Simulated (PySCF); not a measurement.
Gas-phase reaction: 2 CH₃OCH₃ + 2 CO₂ → 3 HCOOH + C₃H₆ (propylene)

Energies from PySCF, thermal terms from the rigid-rotor harmonic-oscillator model, ideal gas at 1 bar. 'Table' is the NASA 1993 thermochemical table (part measured, part estimated). † marks an energy on the PBE0/def2-TZVP geometry and frequencies. MP2 and CCSD(T) freeze the core. All species are closed-shell singlets. B3LYP is the form with VWN-RPA correlation. For this reaction the table lies outside the span of B3LYP, CCSD(T), M06-2X, MP2, PBE0, r2SCAN, ωB97M-V, ωB97X-V in their largest bases here; which side is off was not settled. MP2 isn't extrapolated to the basis-set limit; its ΔH°(298 K) is 80.7 kJ in def2-SVP and 63.5 kJ in def2-TZVPP. CCSD(T) isn't extrapolated to the basis-set limit; its ΔH°(298 K) is 64.5 kJ in def2-SVP and 47.9 kJ in def2-TZVPP. The harmonic model lacks anharmonicity and excited electronic states, which grow with temperature; levels with a mode under 35 cm⁻¹ are left out. Internal rotation in CH₃OCH₃, HCOOH, C₃H₆ (propylene) is treated as a harmonic vibration of one conformer, which makes the entropy rough.

| level | ΔH°(298 K), kJ | minus table | ΔG°(2500 K), kJ |
|---|---|---|---|
| table | 39.2 | - | -123.3 |
| B3LYP/def2-TZVP† | 57.2 | 18.0 | -71.8 |
| CCSD(T)/def2-SVP† | 64.5 | 25.3 | -64.4 |
| M06-2X/def2-TZVP† | 58.0 | 18.8 | -70.9 |
| MP2/def2-SVP† | 80.7 | 41.5 | -48.3 |
| MP2/def2-TZVPP† | 63.5 | 24.3 | -65.5 |
| PBE0/def2-SVP† | 51.5 | 12.3 | -77.4 |
